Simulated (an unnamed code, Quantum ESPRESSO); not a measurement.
# 1T-TiSeTe, 1 layer: biaxial strain by an ASE script, part 2 of 2

Aim: band edges, gap and stiffness of 1T-TiSeTe, 1 layer under biaxial strain.

Quantum ESPRESSO 7.5; plane-wave DFT, PBE, GBRV ultrasoft pseudopotentials; geometry by the unnamed code with PAW datasets.

So far: The structure; Relaxation with the unnamed code.

## (3) The script

Under ESM bc1 levels count from the vacuum, or from the mean of the two vacuum levels where the sheet has a dipole, so band edges at unlike strains can be compared.

Level of this step: plane-wave DFT, PBE, GBRV ultrasoft pseudopotentials (Quantum ESPRESSO 7.5).

The input, run.py:

```python
import json
import numpy as np
from ase import Atoms
from ase.calculators.espresso import Espresso, EspressoProfile

profile = EspressoProfile(command='mpirun -n 2 pw.x -nk 2', pseudo_dir='../pseudo')
pseudopotentials = {'Se': 'se_pbe_v1.uspp.F.UPF', 'Te': 'te_pbe_v1.uspp.F.UPF', 'Ti': 'ti_pbe_v1.4.uspp.F.UPF'}
system = {'ecutwfc': 40, 'ecutrho': 200, 'occupations': 'smearing', 'smearing': 'fd', 'degauss': 0.002}


def calculator(name, kpts, **extra):
    data = dict(control=dict(tprnfor=True, verbosity='high', disk_io='none'),
                system=system | extra,
                electrons=dict(conv_thr=1e-09, mixing_beta=0.4, mixing_mode='plain',
                               electron_maxstep=100))
    return Espresso(profile=profile, directory=name, pseudopotentials=pseudopotentials, kpts=kpts, input_data=data)


def centre(atoms):
    z = atoms.positions[:, 2]
    atoms.positions[:, 2] -= (z.max() + z.min()) / 2  # ESM wants the slab about z = 0
    return atoms

sheet = Atoms(
    ['Te', 'Ti', 'Se'],
    scaled_positions=[
        [0.6666666667, 0.3333333333, 0.4102627143],
        [0.0000000000, 0.0000000000, 0.5103591070],
        [0.3333333333, 0.6666666667, 0.5869355034]],
    cell=[
        [3.649275845531, 0.000000000000, 0.000000000000],
        [-1.824637922766, 3.160365587647, 0.000000000000],
        [0.000000000000, 0.000000000000, 18.534009670300]],
    pbc=True)

rows = []
for strain in [-0.03, -0.015, 0.0, 0.015, 0.03]:
    atoms = sheet.copy()
    atoms.set_cell(sheet.cell.array * [[1 + strain], [1 + strain], [1]], scale_atoms=True)
    atoms = centre(atoms)
    atoms.calc = calculator(f's{strain:+.3f}', (12, 12, 1), assume_isolated='esm', esm_bc='bc1', nbnd=16)
    energy = atoms.get_potential_energy()
    levels = np.array([atoms.calc.get_eigenvalues(kpt=i) for i in range(len(atoms.calc.get_ibz_k_points()))])
    top, bottom = levels[:, 11].max(), levels[:, 12].min()
    direct = (levels[:, 12] - levels[:, 11]).min()
    rows.append([strain, energy, top, bottom, direct])
    print(f'strain {strain:+.3f}: E = {energy:.5f} eV, valence top {top:.3f}, conduction bottom {bottom:.3f}, '
          f'gap {bottom - top:.3f}, least direct gap {direct:.3f} eV')

x, energy, top, bottom, direct = np.array(rows).T
area = np.linalg.norm(np.cross(*sheet.cell[:2]))
stiffness = np.polyfit(x, energy, 2)[0] / area * 16.0218  # C11 + C12, heights clamped
print(f'valence and conduction edges move by {np.polyfit(x, top, 1)[0]:.2f} and {np.polyfit(x, bottom, 1)[0]:.2f} eV per unit biaxial strain')
print(f'C11 + C12 with clamped heights: {stiffness:.1f} N/m')
json.dump(dict(rows=rows, stiffness=stiffness), open('result.json', 'w'))
```

The run is started by

```sh
$ OMP_NUM_THREADS=1 python run.py
```

Log:

```text
strain -0.030: E = -2578.95781 eV, valence top -4.370, conduction bottom -4.927, gap -0.556, least direct gap 0.348 eV
strain -0.015: E = -2579.01241 eV, valence top -4.470, conduction bottom -4.946, gap -0.476, least direct gap 0.400 eV
strain +0.000: E = -2579.03010 eV, valence top -4.565, conduction bottom -4.968, gap -0.404, least direct gap 0.440 eV
strain +0.015: E = -2579.01456 eV, valence top -4.653, conduction bottom -4.992, gap -0.339, least direct gap 0.465 eV
strain +0.030: E = -2578.97006 eV, valence top -4.736, conduction bottom -5.017, gap -0.280, least direct gap 0.413 eV
valence and conduction edges move by -6.10 and -1.51 eV per unit biaxial strain
C11 + C12 with clamped heights: 102.1 N/m
```

The input that ASE wrote for the first run, and its log:

```
&CONTROL
   verbosity        = 'high'
   tprnfor          = .true.
   disk_io          = 'none'
   pseudo_dir       = '../pseudo'
/
&SYSTEM
   nbnd             = 16
   ecutwfc          = 40
   ecutrho          = 200
   occupations      = 'smearing'
   degauss          = 0.002
   smearing         = 'fd'
   assume_isolated  = 'esm'
   esm_bc           = 'bc1'
   ntyp             = 3
   nat              = 3
   ibrav            = 0
/
&ELECTRONS
   electron_maxstep = 100
   conv_thr         = 1e-09
   mixing_mode      = 'plain'
   mixing_beta      = 0.4
/
&IONS
/
&CELL
/
&FCP
/
&RISM
/
ATOMIC_SPECIES
Te 127.6 te_pbe_v1.uspp.F.UPF
Ti 47.867 ti_pbe_v1.4.uspp.F.UPF
Se 78.971 se_pbe_v1.uspp.F.UPF

K_POINTS automatic
12 12 1  0 0 0

CELL_PARAMETERS angstrom
3.53979757016507 0.00000000000000 0.00000000000000
-1.76989878508302 3.06555462001759 0.00000000000000
0.00000000000000 0.00000000000000 18.53400967030000

ATOMIC_POSITIONS angstrom
Te 1.7698987853 1.0218515399 -1.6372275908  
Ti 0.0000000000 0.0000000000 0.2179599194  
Se -0.0000000002 2.0437030801 1.6372275908
```

```text
Program PWSCF v.7.5 starts
[citation notice left out]

     Parallel version (MPI & OpenMP), running on       2 processor cores
     Number of MPI processes:                 2
     Threads/MPI process:                     1

     MPI processes distributed on     1 nodes
[... 1 line left out ...]

Warning: card &CELL ignored
Warning: card &FCP ignored
Warning: card &RISM ignored

     Current dimensions of program PWSCF are:
     Max number of different atomic species (ntypx) = 10
     Max number of k-points (npk) =  40000
     Max angular momentum in pseudopotentials (lmaxx) =  4
     Message from routine setup:
     using ibrav=0 with symmetry is DISCOURAGED, use correct ibrav instead

     K-points division:     npool     =       2
     Subspace diagonalization in iterative solution of the eigenvalue problem:
     a serial algorithm will be used

     G-vector sticks info
     --------------------
     sticks:   dense  smooth     PW     G-vecs:    dense   smooth      PW
     Sum         613     499    151                64717    46515    7787

     Using Slab Decomposition

     bravais-lattice index     =            0
     lattice parameter (alat)  =       6.6892  a.u.
     unit-cell volume          =    1357.2301 (a.u.)^3
     number of atoms/cell      =            3
     number of atomic types    =            3
     number of electrons       =        24.00
     number of Kohn-Sham states=           16
     kinetic-energy cutoff     =      40.0000  Ry
     charge density cutoff     =     200.0000  Ry
     scf convergence threshold =      1.0E-09
     mixing beta               =       0.4000
     number of iterations used =            8  plain     mixing
     Exchange-correlation= SLA  PW   PBE  PBE
                           (   1   4   3   4   0   0   0)

     Effective Screening Medium Method
     =================================
     Boundary Conditions: Vacuum-Slab-Vacuum
     total charge in unit cell        =   0.0000
     grid points for fit at edges     =        4

[... 10 lines left out ...]
     PseudoPot. # 1 for Te read from file:
     ../pseudo/te_pbe_v1.uspp.F.UPF
     Pseudo is Ultrasoft + core correction, Zval =  6.0
     Generated by new atomic code, or converted to UPF format
     Using radial grid of  891 points,  5 beta functions with:
                l(1) =   0
                l(2) =   0
                l(3) =   1
                l(4) =   1
                l(5) =   2
     Q(r) pseudized with  6 coefficients,  rinner =    1.800   1.800   1.800
                                                       1.800   1.800

     PseudoPot. # 2 for Ti read from file:
     ../pseudo/ti_pbe_v1.4.uspp.F.UPF
     Pseudo is Ultrasoft + core correction, Zval = 12.0
     Generated by new atomic code, or converted to UPF format
     Using radial grid of  851 points,  6 beta functions with:
                l(1) =   0
                l(2) =   0
[... 682 lines left out ...]

     End of self-consistent calculation

          k = 0.0000 0.0000 0.0000 (  5807 PWs)   bands (ev):

   -62.2560 -38.5052 -38.5052 -38.4961 -18.5020 -16.9207  -9.6229  -7.0137
    -7.0137  -6.7827  -4.3702  -4.3702  -4.0220  -3.5703  -3.5703  -1.0825

     occupation numbers
     1.0000   1.0000   1.0000   1.0000   1.0000   1.0000   1.0000   1.0000
     1.0000   1.0000   0.0000   0.0000   0.0000   0.0000   0.0000   0.0000

[... 108 lines left out ...]

     the Fermi energy is    -4.8240 ev

!    total energy              =    -189.54991978 Ry
     estimated scf accuracy    <          8.4E-10 Ry
     smearing contrib. (-TS)   =      -0.00024398 Ry
     internal energy E=F+TS    =    -189.54967581 Ry

     The total energy is F=E-TS. E is the sum of the following terms:
     one-electron contribution =     466.54957060 Ry
     hartree contribution      =    -236.48016696 Ry
     xc contribution           =     -62.30718782 Ry
     ewald contribution        =    -357.31189163 Ry

     convergence has been achieved in  38 iterations

     negative rho (up, down):  3.622E-03 0.000E+00

     Forces acting on atoms (cartesian axes, Ry/au):

     atom    1 type  1   force =     0.00000000    0.00000000   -0.01678707
     atom    2 type  2   force =     0.00000000    0.00000000   -0.00565073
     atom    3 type  3   force =     0.00000000    0.00000000    0.02240330
     The non-local contrib.  to forces
     atom    1 type  1   force =     0.00000000    0.00000000   -0.02312538
     atom    2 type  2   force =    -0.00000000   -0.00000000   -0.05467292
     atom    3 type  3   force =     0.00000000   -0.00000000   -0.16266978
     The ionic contribution  to forces
     atom    1 type  1   force =    -0.00000000    0.00000000  -33.57139706
     atom    2 type  2   force =    -0.00000000    0.00000000    1.75022183
     atom    3 type  3   force =     0.00000000   -0.00000000   31.82117523
     The local contribution  to forces
     atom    1 type  1   force =    -0.00000000    0.00000000   33.59485234
     atom    2 type  2   force =    -0.00000000   -0.00000000   -1.70487713
     atom    3 type  3   force =     0.00000000   -0.00000000  -31.65058301
     The core correction contribution to forces
     atom    1 type  1   force =     0.00000000   -0.00000000   -0.01716416
     atom    2 type  2   force =    -0.00000000    0.00000000    0.00351615
     atom    3 type  3   force =    -0.00000000    0.00000000    0.01445011
     The Hubbard contrib.    to forces
     atom    1 type  1   force =     0.00000000    0.00000000    0.00000000
     atom    2 type  2   force =     0.00000000    0.00000000    0.00000000
     atom    3 type  3   force =     0.00000000    0.00000000    0.00000000
     The SCF correction term to forces
     atom    1 type  1   force =    -0.00000000   -0.00000000    0.00004721
     atom    2 type  2   force =     0.00000000    0.00000000    0.00016133
     atom    3 type  3   force =     0.00000000   -0.00000000    0.00003074

     Total force =     0.028559     Total SCF correction =     0.000171
     Message from routine punch:
     Nothing written, as per user request (disk_io='none')

[... 1 line left out ...]

[... 1 line left out ...]

[... 1 line left out ...]

[... 3 lines left out ...]

[... 1 line left out ...]

[... 2 lines left out ...]

[... 1 line left out ...]

[... 1 line left out ...]

=------------------------------------------------------------------------------=
   JOB DONE.
=------------------------------------------------------------------------------=
```

Read from the output:

| Quantity | Value |
| --- | --- |
| biaxial stiffness | 102.1 N/m |

The band edge from the vacuum level by biaxial strain:

```tsv
biaxial strain (%)	valence top (eV)	conduction bottom (eV)
-3.00	-4.37	-4.93
-1.50	-4.47	-4.95
0.00	-4.56	-4.97
1.50	-4.65	-4.99
3.00	-4.74	-5.02
```

Gap against biaxial strain:

```tsv
biaxial strain (%)	on the mesh (eV)	least direct (eV)
-3.00	-0.556	0.348
-1.50	-0.476	0.400
0.00	-0.404	0.440
1.50	-0.339	0.465
3.00	-0.281	0.413
```

The energy over the lowest by biaxial strain:

```tsv
biaxial strain (%)	energy over the lowest (meV)
-3.00	72.3
-1.50	17.7
0.00	0
1.50	15.5
3.00	60.0
```

## (4) The script: LDA, GBRV ultrasoft

Level of this step: plane-wave DFT, LDA, GBRV ultrasoft pseudopotentials (Quantum ESPRESSO 7.5).

run.py, as its differences from the input of step 3:

```diff
@@ -6,3 +6,3 @@
 profile = EspressoProfile(command='mpirun -n 2 pw.x -nk 2', pseudo_dir='../pseudo')
-pseudopotentials = {'Se': 'se_pbe_v1.uspp.F.UPF', 'Te': 'te_pbe_v1.uspp.F.UPF', 'Ti': 'ti_pbe_v1.4.uspp.F.UPF'}
+pseudopotentials = {'Se': 'se_lda_v1.uspp.F.UPF', 'Te': 'te_lda_v1.uspp.F.UPF', 'Ti': 'ti_lda_v1.4.uspp.F.UPF'}
 system = {'ecutwfc': 40, 'ecutrho': 200, 'occupations': 'smearing', 'smearing': 'fd', 'degauss': 0.002}
```

The run is started by

```sh
$ OMP_NUM_THREADS=1 python run.py
```

Log:

```text
strain -0.030: E = -2573.70418 eV, valence top -4.663, conduction bottom -5.218, gap -0.556, least direct gap 0.335 eV
strain -0.015: E = -2573.68188 eV, valence top -4.760, conduction bottom -5.237, gap -0.477, least direct gap 0.386 eV
strain +0.000: E = -2573.62595 eV, valence top -4.853, conduction bottom -5.259, gap -0.406, least direct gap 0.426 eV
strain +0.015: E = -2573.53936 eV, valence top -4.939, conduction bottom -5.282, gap -0.343, least direct gap 0.451 eV
strain +0.030: E = -2573.42607 eV, valence top -5.020, conduction bottom -5.306, gap -0.287, least direct gap 0.449 eV
valence and conduction edges move by -5.96 and -1.47 eV per unit biaxial strain
C11 + C12 with clamped heights: 93.8 N/m
```

This step gave:

| Quantity | Value |
| --- | --- |
| biaxial stiffness | 93.77 N/m |

The band edge from the vacuum level by biaxial strain:

```tsv
biaxial strain (%)	valence top (eV)	conduction bottom (eV)
-3.00	-4.66	-5.22
-1.50	-4.76	-5.24
0.00	-4.85	-5.26
1.50	-4.94	-5.28
3.00	-5.02	-5.31
```

The gap by biaxial strain:

```tsv
biaxial strain (%)	on the mesh (eV)	least direct (eV)
-3.00	-0.556	0.335
-1.50	-0.477	0.386
0.00	-0.406	0.425
1.50	-0.343	0.451
3.00	-0.286	0.449
```

The energy over the lowest by biaxial strain:

```tsv
biaxial strain (%)	energy over the lowest (meV)
-3.00	0
-1.50	22.3
0.00	78.2
1.50	165
3.00	278
```

## (5) Running the series, with ecutwfc = 10

One more run, with a changed input.

Level of this step: plane-wave DFT, PBE, GBRV ultrasoft pseudopotentials (Quantum ESPRESSO 7.5).

run.py, as its differences from the input of step 3:

```diff
@@ -7,3 +7,3 @@
 pseudopotentials = {'Se': 'se_pbe_v1.uspp.F.UPF', 'Te': 'te_pbe_v1.uspp.F.UPF', 'Ti': 'ti_pbe_v1.4.uspp.F.UPF'}
-system = {'ecutwfc': 40, 'ecutrho': 200, 'occupations': 'smearing', 'smearing': 'fd', 'degauss': 0.002}
+system = {'ecutwfc': 10, 'ecutrho': 200, 'occupations': 'smearing', 'smearing': 'fd', 'degauss': 0.002}
 
@@ -14,3 +14,3 @@
                 electrons=dict(conv_thr=1e-09, mixing_beta=0.4, mixing_mode='plain',
-                               electron_maxstep=100))
+                               electron_maxstep=60))
     return Espresso(profile=profile, directory=name, pseudopotentials=pseudopotentials, kpts=kpts, input_data=data)
@@ -36,3 +36,3 @@
 rows = []
-for strain in [-0.03, -0.015, 0.0, 0.015, 0.03]:
+for strain in [-0.03, -0.015, 0.0]:
     atoms = sheet.copy()
```

The run is started by

```sh
$ OMP_NUM_THREADS=1 python run.py
```

Log:

```text
strain -0.030: E = -2515.44857 eV, valence top -4.099, conduction bottom -5.254, gap -1.155, least direct gap 0.318 eV
strain -0.015: E = -2515.61555 eV, valence top -4.200, conduction bottom -5.197, gap -0.997, least direct gap 0.625 eV
strain +0.000: E = -2515.86539 eV, valence top -4.447, conduction bottom -5.095, gap -0.649, least direct gap 0.387 eV
valence and conduction edges move by -11.59 and 5.31 eV per unit biaxial strain
C11 + C12 with clamped heights: -255.8 N/m
```

The run finished, but its numbers are not taken as the system's. The fault: a cutoff far too low.

Beside the run it was changed from:

```tsv
quantity	this run	unchanged run	difference
biaxial stiffness (N/m)	-255.8	102.1	-358
SCF iterations	56	179
```

The changed run covers the first three points of the series alone, which enters its fits.

The physical values in this table move by up to 3.5e+02 %.

## (6) The arithmetic

Under equal strain ε in the plane, E = A (C11 + C12) ε². From the points at ±1.5 %: d²E/dε² = (17.69 + 15.54 − 2 × 0.00) meV / 0.015² = 148 eV, and 148/(2 × 11.533 Å²) × 16.02 = 103 N/m.

## (7) Summary of results

```
C11 + C12, heights clamped, PBE, GBRV ultrasoft : 102 N/m
C11 + C12, heights clamped, LDA, GBRV ultrasoft : 94 N/m
```

What this shows: The sheet's biaxial stiffness comes to 102 N/m (PBE, GBRV ultrasoft). The bands overlap at every strain: the sheet is a metal, and edges by band count are no gaps. Heights are clamped under strain, which makes a sheet with several atomic planes too stiff. Zero strain is the PBE cell; under LDA the energy is lowest at or beyond the end of the range, so its stiffness is taken away from its own minimum. Semilocal gaps are too small. The sheet carries a dipole, so the two faces have unlike vacuum levels and the zero lies between them. Spin-orbit coupling is left out; depending on the atoms that carry the levels of interest, it can split and shift them by tens to hundreds of meV.

[Logs are printed without paths, hosts, clocks, repeated set-up lines and the standing remarks that a program may print on its own settings, such as how far it seeks lower states.]

[Hosts, paths, dates, database ids (printed as entryN), source tags and the programs' standing remarks are cut or masked in the printed files.]

[Maps of the electrostatic potential energy from the unnamed code leave out the sawtooth potential of an applied field or a dipole correction, so their vacuum need not be flat; planar profiles and work functions include it.]
